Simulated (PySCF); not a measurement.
Gas-phase reaction: CH₃SiH₂ + C₃H₆ (propylene) → CH₃SiH + C₃H₇ (i-propyl)

Computed with PySCF and rigid-rotor harmonic-oscillator thermochemistry at 1 bar. † marks an energy on the PBE0/def2-TZVP geometry and frequencies; other levels use their own. MP2 and CCSD(T) freeze the core. 6-31G* has spherical d functions here. Open shells (unrestricted): CH₃SiH₂ (multiplicity 2), C₃H₇ (i-propyl) (multiplicity 2); the rest are closed-shell singlets. B3LYP is the form with VWN-RPA correlation. CH₃SiH₂, CH₃SiH: computed as isolated molecules; such fragments, hydroxides, amides, oligomers or adducts are transient or little studied in the gas. MP2 isn't extrapolated to the basis-set limit; its ΔH°(298 K) is 144.8 kJ in def2-SVP and 151.1 kJ in def2-TZVPP. CCSD(T) isn't extrapolated to the basis-set limit. The harmonic model lacks anharmonicity and excited electronic states, which grow with temperature; levels with a mode under 35 cm⁻¹ are left out. Internal rotation in CH₃SiH₂, C₃H₆ (propylene), CH₃SiH, C₃H₇ (i-propyl) is treated as a harmonic vibration of one conformer, which makes the entropy rough.

ΔH° and ΔS° at 298 K: B3LYP/6-31G* 121 kJ, 19 J/K; B3LYP/def2-TZVP† 130 kJ, 23 J/K; BLYP/def2-TZVP† 131 kJ, 23 J/K; CCSD(T)/def2-SVP† 129 kJ, 23 J/K; M06-2X/def2-TZVP† 133 kJ, 23 J/K; MP2/def2-SVP† 145 kJ, 23 J/K.

Q: With the heat capacities included, give log10 K (1 bar) at 800, 1400, 1600, 1800, 2500 K from B3LYP/6-31G*, B3LYP/def2-TZVP†, BLYP/def2-TZVP†, CCSD(T)/def2-SVP†, M06-2X/def2-TZVP†, MP2/def2-SVP†.

A: 
```csv
T (K),B3LYP/6-31G*,B3LYP/def2-TZVP†,BLYP/def2-TZVP†,CCSD(T)/def2-SVP†,M06-2X/def2-TZVP†,MP2/def2-SVP†
800,-6.8,-7.3,-7.3,-7.2,-7.4,-8.2
1400,-3.4,-3.6,-3.6,-3.5,-3.7,-4.1
1600,-2.9,-3.0,-3.0,-2.9,-3.1,-3.4
1800,-2.4,-2.5,-2.5,-2.4,-2.6,-2.9
2500,-1.4,-1.4,-1.4,-1.4,-1.5,-1.7
```
